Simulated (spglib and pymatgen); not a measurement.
## EuNi$_{4}$B structure problem

Space group P6/mmm (No. 191); a = b = 5.0756 Å, c = 6.9046 Å, α = β = 90.00°, γ = 120.00°

```
atom  site  symmetry       x       y       z
----  ----  --------  ------  ------  ------
Eu      1a     6/mmm  0.0000  0.0000  0.0000
Eu      1b     6/mmm  0.0000  0.0000  0.5000
Ni      2c      -6m2  0.3333  0.6667  0.0000
Ni      6i       2mm  0.5000  0.5000  0.2945
B       2d      -6m2  0.3333  0.6667  0.5000
```

Q: Compute the powder pattern for Cu Kα radiation (λ = 1.54184 Å).

A: Simulated powder pattern, Cu Kα, λ = 1.54184 Å (kinematic, ideal powder, no thermal factors, no anomalous dispersion; the 30 strongest lines at most, above 1 %, up to 2θ = 90°):

| 2θ (°) | d (Å) | I/Imax (%) | hkl |
|---|---|---|---|
| 20.20 | 4.396 | 11 | (1 0 -1 0) |
| 25.81 | 3.452 | 3.2 | (0002) |
| 32.99 | 2.715 | 85 | (1 0 -1 2) |
| 35.37 | 2.538 | 31 | (1 1 -2 0) |
| 37.77 | 2.382 | 11 | (1 1 -2 1) |
| 39.14 | 2.302 | 12 | (0003) |
| 41.07 | 2.198 | 77 | (2 0 -2 0) |
| 43.20 | 2.094 | 9.3 | (2 0 -2 1) |
| 44.30 | 2.045 | 100 | (1 1 -2 2) |
| 44.43 | 2.039 | 7.5 | (1 0 -1 3) |
| 53.05 | 1.726 | 12 | (0004) |
| 55.29 | 1.661 | 2.0 | (2 1 -3 0) |
| 57.35 | 1.607 | 4.9 | (1 0 -1 4) |
| 58.03 | 1.589 | 7.2 | (2 0 -2 3) |
| 61.99 | 1.497 | 27 | (2 1 -3 2) |
| 63.49 | 1.465 | 5.5 | (3 0 -3 0) |
| 65.08 | 1.433 | 2.1 | (3 0 -3 1) |
| 65.39 | 1.427 | 15 | (1 1 -2 4) |
| 69.21 | 1.358 | 13 | (2 0 -2 4) |
| 69.72 | 1.349 | 24 | (3 0 -3 2) |
| 69.82 | 1.347 | 3.5 | (2 1 -3 3) |
| 74.83 | 1.269 | 22 | (2 2 -4 0) |
| 78.92 | 1.213 | 3.0 | (1 1 -2 5) |
| 80.19 | 1.197 | 4.0 | (2 1 -3 4) |
| 82.50 | 1.169 | 8.6 | (2 0 -2 5) |
| 84.23 | 1.150 | 12 | (3 1 -4 2) |
| 87.28 | 1.117 | 6.9 | (3 0 -3 4) |
| 87.66 | 1.113 | 2.4 | (1 0 -1 6) |
| 87.86 | 1.111 | 6.2 | (2 2 -4 3) |
| 89.10 | 1.099 | 7.9 | (4 0 -4 0) |

The structure is the DFT-relaxed one (GGA, GGA+U or r2SCAN) of Materials Project entry mp-1103796. By spglib and pymatgen, symprec 0.01 Å.
